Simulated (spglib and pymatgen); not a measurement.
# SrCeN2 in R-3m

Space group R-3m, hexagonal axes (No. 166); a = 3.640 Å, b = 3.640 Å, c = 17.965 Å, α = 90.00°, β = 90.00°, γ = 120.00°

| atom | site | symmetry | x | y | z |
|---|---|---|---|---|---|
| Sr | 3a | -3m | 0.0000 | 0.0000 | 0.0000 |
| Ce | 3b | -3m | 0.0000 | 0.0000 | 0.5000 |
| N | 6c | 3m | 0.0000 | 0.0000 | 0.2356 |

**Question.** What layers does a cut along (100) meet, and what is the surface unit cell?

**Answer.** Surface mesh 3.640 Å × 17.965 Å, angle 90.0°, area 65.39 Å². The stacking repeats (up to a lateral shift) every 1.051 Å. Layers (atoms within 0.1 Å grouped), per mesh:

```
layer  height (Å)     atoms  gap to next (Å)
-----  ----------  --------  ---------------
1            0.00  Ce N2 Sr             1.05
```

Coordinates from mp-11178 of the Materials Project (computed, not measured). Analysis: spglib and pymatgen, 0.01 Å.
